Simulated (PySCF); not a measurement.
Gas-phase reaction: 2 HOBr ⇌ Br2 + O2 + H2

Method: PySCF energies plus ideal-gas RRHO corrections (1 bar). † marks an energy on the PBE0/def2-TZVP geometry and frequencies. MP2 freezes the core. Open shells (unrestricted): O2 (multiplicity 3); the rest are closed-shell singlets. Br: all electrons, no relativistic terms. MP2 isn't extrapolated to the basis-set limit.

MP2/def2-TZVPP† gives ΔH°(298 K) = 163 kJ.

Q: What do PBE/def2-TZVP†, PBE0/def2-QZVP†, PBE0/def2-SVP† give?

A: PBE/def2-TZVP†: 121 kJ; PBE0/def2-QZVP†: 132 kJ; PBE0/def2-SVP†: 95 kJ. For scale, ΔH°(298 K) is 163 kJ at this level, 139 kJ at ωB97M-V/def2-TZVP†, and runs from 15 to 403 kJ over the 20 levels computed.
